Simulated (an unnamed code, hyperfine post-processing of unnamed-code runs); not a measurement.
# Li2CoSnO4: isotropic lines and sites in a paramagnetic 7Li spectrum

Calculated values: DFT, PBEsol+U, plane-wave PAW, default files (PAW set soft_2), collinear spin, scalar-relativistic (unnamed code), contact and point-dipole shifts scaled to 330 K with Θ = 0 K (a pure Curie law); spin-only moments, above the ordering temperature.

```cif
data_structure
_symmetry_space_group_name_H-M 'P 1'
_symmetry_Int_Tables_number 1
_cell_length_a 6.1898
_cell_length_b 5.2682
_cell_length_c 5.3661
_cell_angle_alpha 109.810
_cell_angle_beta 90.000
_cell_angle_gamma 90.000
_cell_volume 164.63
loop_
_atom_site_label
_atom_site_type_symbol
_atom_site_fract_x
_atom_site_fract_y
_atom_site_fract_z
_atom_site_occupancy
Sn1 Sn 0.25000 0.50000 0.50000 1
Sn2 Sn 0.75000 0.50000 0.50000 1
Co3 Co 0.00000 0.50000 0.00000 1
Co4 Co 0.50000 0.50000 0.00000 1
O5 O 0.25000 0.72075 0.24972 1
O6 O 0.75000 0.72075 0.24972 1
O7 O 0.25000 0.27925 0.75028 1
O8 O 0.75000 0.27925 0.75028 1
O9 O 0.00000 0.73912 0.73397 1
O10 O 0.50000 0.73912 0.73397 1
O11 O 0.00000 0.26088 0.26603 1
O12 O 0.50000 0.26088 0.26603 1
Li13 Li 0.25000 0.00000 0.00000 1
Li14 Li 0.75000 0.00000 0.00000 1
Li15 Li 0.00000 0.00000 0.50000 1
Li16 Li 0.50000 0.00000 0.50000 1
```

7Li MAS at 7.05 T (116.7 MHz), 40 kHz, 330 K; contact and dipolar shift alone, no orbital or quadrupolar part; lines under 1.5 % of the strongest are left out. Lines of the NMR spectrum (strongest = 100):

```tsv
position (ppm)	intensity
-1484.5	4.0
-1141.7	15
-798.8	39
-456.0	71
-113.1	44
-45.6	2.9
229.8	37
297.3	23
572.6	36
640.1	100
915.5	21
983.0	69
1258.3	7.3
1325.8	31
1601.2	2.0
1668.7	38
2011.6	10
2354.4	3.2
```

**Question.** Which lines are isotropic ones rather than spinning sidebands, and which Li atoms give them?

Sidebands are spaced by 343 ppm (the spinning rate over the resonance of 116.7 MHz). An isotropic line need not be the tallest: it is the area-weighted centre of its own family of sidebands, and the one that stays put when the rate is changed. Isotropic shifts: -113 ppm for atom 13 and the 1 atom equivalent to it (4 Co through links of 87° (8)), reduced anisotropy 1364 ppm; 983 ppm for atom 15 and the 1 atom equivalent to it (8 Co through links of 89° (4) and 173 to 176° (6)), reduced anisotropy 1099 ppm. The families' total areas stand as 1:1; where areas are equal the match rests on the calculation.

Wall times in the study that this comes from, which may hold more runs than are used here (unnamed code, Li2CoSnO4, 16 atoms), all on 4 threads of Arm Neoverse V1, shared host:

| run | level | k-mesh | cutoff | runs | wall time |
| --- | --- | --- | --- | --- | --- |
| relaxation of atoms and fields at the nuclei | PBEsol+U, spin-polarised | 3×4×4 | 420 eV | 1 | 38 s |
| SCF and fields at the nuclei | PBEsol+U, spin-polarised | 4×4×4 | 420 eV | 2 | 37 s each |
| SCF and fields at the nuclei | r2SCAN+U, spin-polarised | 4×4×4 | 500 eV | 1 | 79 s |
| SCF and fields at the nuclei | r2SCAN, spin-polarised | 4×4×4 | 500 eV | 1 | 60 s |
| SCF and fields at the nuclei (altered settings) | PBEsol+U, spin-polarised | 5×5×5 | 400 eV | 1 | 47 s |

[Logs are printed without paths, hosts, clocks, repeated set-up lines and the standing remarks that a program may print on its own settings, such as how far it seeks lower states.]

[Hosts, paths, dates, database ids (printed as entryN), source tags and the programs' standing remarks are cut or masked in the printed files.]
